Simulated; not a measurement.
Input and output of a self-consistent single point for NiSb (P3m1, 4 atoms in the cell) (unnamed code).

Method of the run: PBE (plane waves, PAW; the unnamed code).

```yaml
crystal:
  lattice:
    - [1.95911, -3.39327, 0.00000]
    - [1.95911, 3.39327, 0.00000]
    - [0.00000, 0.00000, 5.11461]
  atoms:
    - { symbol: Ni, position: [0.00000, 0.00000, 0.50978] }
    - { symbol: Ni, position: [0.00000, 0.00000, 0.00000] }
    - { symbol: Sb, position: [0.33333, 0.66667, 0.25000] }
    - { symbol: Sb, position: [0.66667, 0.33333, 0.75000] }
```

Reference input (self-consistent single point, DFT, PBE, plane waves, default PAW files): basis.ecutwfc = 30.9 Ry; kpoints.mp_grid.grid = 10 10 7; hamiltonian.xc = pbe; hamiltonian.pseudopotentials = {kind: paw} (the program's default PAW files); scf.occupations.method = gaussian; scf.occupations.width = 0.0073 Ry. This run's input differs from it in these lines:

Input for the unnamed code:
```diff
@@ -14,3 +14,3 @@
   mp_grid:
-    grid: [10, 10, 7]
+    grid: [16, 16, 12]
 hamiltonian:
@@ -21,4 +21,4 @@
   occupations:
-    method: gaussian
-    width: 0.0073 Ry
+    method: fermi_dirac
+    width: 0.0147 Ry
 output:
```

Output (repeated stretches shortened):

```
SCF iter   1: F=—  HF=-24649.543209 eV  |F-HF|=—  |Δ(HF+E_count)|=         —  Δρ=2.22e-3  dr2=1.44e-3  ethr=1.77e-3  ⟨swp⟩=7.3  Hψ=52164  notcnv=0  defer=6
all-band conjugate gradients solve this SCF's bands
preconditioner: auto → Kerker (q_TF=auto, 2.715 Å⁻¹)
SCF iter   2: F=—  HF=-24649.543141 eV  |F-HF|=—  |Δ(HF+E_count)|=   6.81e-5  Δρ=8.70e-4  dr2=1.63e-4  ethr=2.19e-6  ⟨swp⟩=2.2  Hψ=25715  notcnv=0  defer=2
SCF iter   3: F=—  HF=-24649.543292 eV  |F-HF|=—  |Δ(HF+E_count)|=   1.51e-4  Δρ=3.80e-4  dr2=4.57e-5  ethr=2.47e-7  ⟨swp⟩=2.0  Hψ=17549  notcnv=0  defer=2
SCF iter   4: F=—  HF=-24649.543332 eV  |F-HF|=—  |Δ(HF+E_count)|=   3.96e-5  Δρ=6.24e-5  dr2=1.86e-6  ethr=6.93e-8  ⟨swp⟩=2.0  Hψ=17639  notcnv=0  defer=2
SCF iter   5: F=—  HF=-24649.543334 eV  |F-HF|=—  |Δ(HF+E_count)|=   1.98e-6  Δρ=1.98e-5  dr2=2.55e-7  ethr=2.82e-9  ⟨swp⟩=2.0  Hψ=17708  notcnv=0  defer=2
SCF iter   6: F=-24649.543334 eV  HF=-24649.543334 eV  |F-HF|=3.62e-8  |Δ(HF+E_count)|=   1.96e-7  Δρ=1.12e-5  dr2=6.47e-8  ethr=1.52e-10  ⟨swp⟩=6.5  Hψ=56604  notcnv=0
SCF 1 converged in 6 iterations: F = -24649.543334 eV  dr2 = 6.47e-8
Free energy (F): -24649.543334 eV
Internal energy: -24649.263402 eV  (E = F + TS)
E sigma→0 (E₀):  -24649.403368 eV
Entropy (-TS):   -0.279932 eV (-69.983 meV/atom)
Fermi energy:    15.457039 eV
--- Forces (eV/Å), atoms counted from 1 ---
  atom   1  Ni    -0.00000000     0.00000000    -0.47326392
  atom   2  Ni     0.00000000     0.00000000     0.27053576
  atom   3  Sb     0.00000000    -0.00000000     0.09810432
  atom   4  Sb     0.00000000     0.00000000     0.10462566
--- Stress (GPa, compression-positive) ---
        5.815367      -0.000000      -0.000000
        0.000000       5.815367       0.000000
       -0.000000       0.000000       4.438940
  P = ⅓ Tr σ = 5.3566 GPa (53.566 kbar)
  The stress holds the Pulay correction. Without it, at fixed plane waves, as pw.x and ABINIT print it: P = 5.2901 GPa
```

The run converged in 6 iterations. Against the reference run the free energy falls by 33.7 meV/atom, the pressure goes from 4.78 to 5.36 GPa and the largest force moves little (0.478 to 0.473 eV/Å).

The starting cell has typed, rounded lattice constants, without a prior relaxation at this level. Its lattice was rescaled by up to half a per cent. One atom was moved a little off its site on purpose. Spin polarisation is off. With a pressure of about 5 GPa the cell is away from its equilibrium volume at this level. The unnamed code's pressure includes its estimate of the finite-basis (Pulay) stress.

Cost on one core of a shared machine: roughly 50 s.
